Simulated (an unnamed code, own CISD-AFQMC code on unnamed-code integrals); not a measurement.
H4BN, SMILES `BN` (excited triplet) (charge 0, multiplicity 3). This triplet is an excited state, 4.53 eV above the relaxed singlet at the level composite: frozen-core CCSD(T) with HF/cc-pVQZ and the correlation energy extrapolated as X^-3 from cc-pVTZ and cc-pVQZ, plus CCSDT(Q) minus CCSD(T) in cc-pVDZ // B3LYP-D3(BJ)/def2-TZVP (unnamed code).

Cartesian coordinates (Å):
SMILES: BN
```xyz
6

B      0.6861     0.1210    -0.3283
N     -0.7307     0.0158    -0.0738
H      1.2955     0.8386     0.4758
H      1.3173    -0.9255    -0.1297
H     -1.1253    -0.2921     0.8113
H     -1.4429     0.2422    -0.7553
```
Charge 0, spin multiplicity 3.

Frozen-core correlation energies in cc-pVDZ at a geometry from B3LYP-D3(BJ)/def2-TZVP, on an HF energy of -81.34605 Ha (<S^2> = 2.02). Wave-function levels are from the unnamed code, the walk from an own CISD-AFQMC code on the unnamed code integrals (time step 0.005/Ha, trial state from CCSD amplitudes, largest double 0.05).

```tsv
level	correlation energy (mHa)
MP2	-244.8
CCSD	-282.8
CCSD(T)	-290.4
CCSDT(Q)	-292.0
```

Question: What correlation energy does phaseless AFQMC give, and where does it lie among these levels?

Answer: -291.5 ± 0.3 mHa (one standard error). AFQMC minus each level: MP2 -46.7 mHa, CCSD -8.7 mHa, CCSD(T) -1.0 mHa, CCSDT(Q) +0.6 mHa.
